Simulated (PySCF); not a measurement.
Gas-phase reaction: SiHBr3 + 3 HBr = 3 Br2 + SiH4

Computed with PySCF and rigid-rotor harmonic-oscillator thermochemistry at 1 bar. 'Table' is the NASA 1993 thermochemical table (part measured, part estimated). † marks an energy on the PBE0/def2-TZVP geometry and frequencies; other levels use their own. All species are closed-shell singlets. B3LYP is the form with VWN-RPA correlation. Br: all electrons, no relativistic terms. The harmonic model lacks anharmonicity and excited electronic states, which grow with temperature; levels with a mode under 35 cm⁻¹ are left out. Soft modes under 120 cm⁻¹ make the harmonic entropy rough for SiHBr3. The table's entry may be an old estimate for SiHBr3 (not checked at source).

ΔH° and ΔS° at 298 K: table 539 kJ, -3 J/K; B3LYP/def2-TZVP† 494 kJ, -6 J/K; HF/def2-TZVP† 545 kJ, -6 J/K; M06-2X/def2-TZVP† 533 kJ, -6 J/K; PBE/def2-SVP 507 kJ, -5 J/K.

Question: With the heat capacities included, give log10 K at 800, 1000, 1400, 1800, 2500 K for each.

Answer: 
```csv
T (K),table,B3LYP/def2-TZVP†,HF/def2-TZVP†,M06-2X/def2-TZVP†,PBE/def2-SVP
800,-35.6,-32.8,-36.1,-35.4,-33.6
1000,-28.6,-26.4,-29.1,-28.5,-27.0
1400,-20.6,-19.1,-21.0,-20.6,-19.5
1800,-16.2,-15.0,-16.5,-16.2,-15.4
2500,-11.8,-11.1,-12.1,-11.9,-11.3
```
Ten kJ in ΔG° is worth 0.65 decades in K at 800 K and 0.21 at 2500 K. Holding ΔH° and ΔS° at their 298 K values would give -11.4 (table), -10.6 (B3LYP/def2-TZVP†), -11.7 (HF/def2-TZVP†) at 2500 K.
